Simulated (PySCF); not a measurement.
Gas-phase reaction: 4 HSiNH2 + SiH4 → Si(NH2)4 + 4 SiH2

Method: PySCF energies plus ideal-gas RRHO corrections (1 bar). † marks an energy on the PBE0/def2-TZVP geometry and frequencies; other levels use their own. MP2 freezes the core. 6-31G* has spherical d functions here. All species are closed-shell singlets. B3LYP is the form with VWN-RPA correlation. HSiNH2, Si(NH2)4: computed as isolated molecules; such fragments, hydroxides, amides, oligomers or adducts are transient or little studied in the gas. MP2 isn't extrapolated to the basis-set limit.

```tsv
level	ΔH°(298 K), kJ
B3LYP/6-31G*	…
B3LYP/def2-TZVP†	259
BLYP/def2-TZVP†	280
MP2/def2-TZVPP†	242
PBE/def2-TZVP†	…
```

Q: Some entries are withheld; supply them.

A: 
- B3LYP/6-31G*, ΔH°(298 K), kJ: 281
- PBE/def2-TZVP†, ΔH°(298 K), kJ: 281
